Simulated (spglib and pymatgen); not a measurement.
# Sr$_{4}$Bi$_{3}$ structure problem

This cell was written in a non-standard basis with a shifted origin.

```xyz
14
Lattice="5.0933 5.0933 -5.0933 0.0000 10.1866 -10.1866 -5.0933 15.2799 -5.0933" Properties=species:S:1:pos:R:3 pbc="T T T"
Bi     0.3796    18.9137   -14.2949
Bi    -3.4404    21.4603   -13.0215
Bi    -2.1671    18.9137    -9.2016
Bi    -0.8938    12.5470    -6.6549
Bi    -0.8938    15.0937   -11.7482
Bi     1.6529    11.2737   -10.4749
Sr    -0.1531     5.4397    -4.8489
Sr     3.4589    17.1077   -15.0355
Sr     0.9122    18.1730   -11.0075
Sr     2.3935    14.5610   -11.0075
Sr     0.9122     9.4677    -7.3956
Sr    -2.6998    18.1730   -12.4889
Sr    -1.6344    15.6263    -8.4609
Sr    -0.1531    22.2010   -13.5542
```

**Question.** Determine the space group and list the independent atoms.

**Answer.** Cubic, point group -43m, Pearson symbol cI28; the primitive cell holds 14 atoms. Sites, in one of the equivalent choices of origin:

Space group I-43d (No. 220); a = 10.187 Å, b = 10.187 Å, c = 10.187 Å, α = 90.00°, β = 90.00°, γ = 90.00°

```tsv
atom	site	symmetry	x	y	z
Sr	16c	.3.	0.0727	0.0727	0.0727
Bi	12a	-4..	0.0000	0.2500	0.3750
```

Structure: Materials Project mp-30893, relaxed with DFT. Worked out with spglib and pymatgen to 0.01 Å.
